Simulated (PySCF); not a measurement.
Gas-phase reaction: TaF₅ + H₂O ⇌ TaOF₃ + 2 H + 2 F

Method: PySCF energies plus ideal-gas RRHO corrections (1 bar). † marks an energy on the PBE0/def2-TZVP geometry and frequencies; other levels use their own. MP2 freezes the core. Open shells (unrestricted): H (multiplicity 2), F (multiplicity 2); the rest are closed-shell singlets. Spin-orbit splitting is ignored; it lowers the true energy and changes the entropy of F. B3LYP is the form with VWN-RPA correlation. Ta: scalar-relativistic def2 core potential, no spin-orbit coupling. TaOF₃: computed as isolated molecules; such fragments, hydroxides, amides, oligomers or adducts are transient or little studied in the gas. MP2 isn't extrapolated to the basis-set limit.

| level | ΔH°(298 K), kJ |
|---|---|
| B3LYP/def2-TZVP† | 1270 |
| BLYP/def2-TZVP† | [?] |
| HF/def2-TZVP† | 942 |
| MP2/def2-TZVPP† | [?] |
| PBE/def2-SVP | [?] |
| PBE0/def2-QZVP† | 1271 |
| PBE0/def2-TZVP | 1252 |

Problem. Complete the blanks.

Solution. 
- BLYP/def2-TZVP†, ΔH°(298 K), kJ: 1275
- MP2/def2-TZVPP†, ΔH°(298 K), kJ: 1275
- PBE/def2-SVP, ΔH°(298 K), kJ: 1301
